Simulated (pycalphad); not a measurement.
Computed with pycalphad from the COST 507 light-alloy database (1999), at 1 atm. The database dates from 1999; later assessments differ in places, in temperatures and in the compounds included. Phase fractions are per mole of atoms.

Q: Give the equilibrium state of Ta-0.08691Al (wt.%) at 477 °C.

A: bcc, fraction 0.996, with 0.07 Al wt.%; SIGMA, fraction 0.004, with 5.1 Al wt.%.

Database names, with the compositions (at.%) that they take in these runs: SIGMA: Ta 73 Al 27.
